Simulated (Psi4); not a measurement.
C2H8AlNO2, singlet, geometry from GFN2-xTB (such geometries of metal compounds can be far from the true shape); R2SCAN/def2-TZVPD (Psi4).

Input for Psi4:
```
memory 2 GB

molecule mol {
0 1
Al    0.217154    0.734018    0.541988
O     1.238527    1.379436    1.664683
H     1.996062    1.305663    2.226785
O     0.465614   -0.813231   -0.001513
C     0.193912   -1.940083   -0.771029
C    -0.994867   -1.727999   -1.699350
H     1.086428   -2.181465   -1.364127
H    -0.010089   -2.783329   -0.097401
H    -0.791100   -0.892232   -2.364923
H    -1.179693   -2.622126   -2.289559
H    -1.879010   -1.495592   -1.110106
N    -1.113934    1.768371   -0.020588
H    -1.259731    2.706023    0.313570
H    -1.815740    1.521089   -0.699056
}

set {
  basis def2-tzvpd
  reference rks
}

energy('r2scan')
print_variables()
```

Output, abridged:

```
   => Loading Basis Set <=

    Name: DEF2-TZVPD
    Role: ORBITAL
    Keyword: BASIS

         ---------------------------------------------------------
                                   SCF
               by Justin Turney, Rob Parrish, Andy Simmonett
                          and Daniel G. A. Smith
                              RKS Reference
         ---------------------------------------------------------

  ==> Geometry <==

    Molecular point group: c1
    Full point group: C1

    Geometry (in Angstrom), charge = 0, multiplicity = 1:

       Center              X                  Y                   Z               Mass
    ------------   -----------------  -----------------  -----------------  -----------------
         AL           0.178846021773     0.685175668653     0.486139744137    26.981538530000
         O            1.200219021773     1.330593668653     1.608834744137    15.994914619570
         H            1.957754021773     1.256820668653     2.170936744137     1.007825032230
         O            0.427306021773    -0.862073331347    -0.057361255863    15.994914619570
         C            0.155604021773    -1.988925331347    -0.826877255863    12.000000000000
         C           -1.033174978227    -1.776841331347    -1.755198255863    12.000000000000
         H            1.048120021773    -2.230307331347    -1.419975255863     1.007825032230
         H           -0.048396978227    -2.832171331347    -0.153249255863     1.007825032230
         H           -0.829407978227    -0.941074331347    -2.420771255863     1.007825032230
         H           -1.218000978227    -2.670968331347    -2.345407255863     1.007825032230
         H           -1.917317978227    -1.544434331347    -1.165954255863     1.007825032230
         N           -1.152241978227     1.719528668653    -0.076436255863    14.003074004430
         H           -1.298038978227     2.657180668653     0.257721744137     1.007825032230
         H           -1.854047978227     1.472246668653    -0.754904255863     1.007825032230

  Running in c1 symmetry.

  Rotational constants: A =      0.16612  B =      0.05550  C =      0.04227 [cm^-1]
  Rotational constants: A =   4980.05821  B =   1663.94788  C =   1267.23445 [MHz]
  Nuclear repulsion =  298.716312893929512

  Charge       = 0
  Multiplicity = 1
  Electrons    = 56
  Nalpha       = 28
  Nbeta        = 28

  ==> Algorithm <==

  SCF Algorithm Type is DF.
  DIIS enabled.
  MOM disabled.
[...]
   @DF-RKS iter   5:  -528.75170048886775   -3.66471e-02   3.01630e-04 DIIS/ADIIS
   @DF-RKS iter   6:  -528.75429261578563   -2.59213e-03   1.13270e-04 DIIS/ADIIS
   @DF-RKS iter   7:  -528.75478360749935   -4.90992e-04   2.59286e-05 DIIS
   @DF-RKS iter   8:  -528.75480927236617   -2.56649e-05   6.87789e-06 DIIS
   @DF-RKS iter   9:  -528.75481079647614   -1.52411e-06   3.46035e-06 DIIS
   @DF-RKS iter  10:  -528.75481122246424   -4.25988e-07   9.04124e-07 DIIS
  Energy and wave function converged.

  ==> Post-Iterations <==

   Electrons on quadrature grid:
      Ntotal   =   55.9999790117 ; deviation = -2.099e-05

    Orbital Energies [Eh]
    ---------------------

    Doubly Occupied:

[...]
      28A     -0.219567

    Virtual:

[...]
    Final Occupation by Irrep:
              A
    DOCC [    28 ]
    NA   [    28 ]
    NB   [    28 ]

  @DF-RKS Final Energy:  -528.75481122246424

   => Energetics <=

    Nuclear Repulsion Energy =            298.7163128939295120
    One-Electron Energy =               -1322.2588357949375677
    Two-Electron Energy =                 551.4589079187402376
    DFT Exchange-Correlation Energy =     -56.6711962401963945
    Empirical Dispersion Energy =           0.0000000000000000
    VV10 Nonlocal Energy =                  0.0000000000000000
    Total Energy =                       -528.7548112224642409

Computation Completed

Properties will be evaluated at   0.000000,   0.000000,   0.000000 [a0]

Properties computed using the SCF density matrix

 Multipole Moments:

 ------------------------------------------------------------------------------------
     Multipole            Electronic (a.u.)      Nuclear  (a.u.)        Total (a.u.)
 ------------------------------------------------------------------------------------

 L = 1.  Multiply by 2.5417464519 to convert [e a0] to [Debye]
 Dipole X            :          3.9739485           -4.0539497           -0.0800012
 Dipole Y            :          4.9961534           -5.1687044           -0.1725509
 Dipole Z            :          5.7537889           -5.9101285           -0.1563396
 Magnitude           :                                                    0.2462033

 ------------------------------------------------------------------------------------

  Variable Map:
  ----------------------------------------------------------------------------
[...]
  Array Variable Map:
  ----------------------------------------------------------------------------
[...]
[...]
```
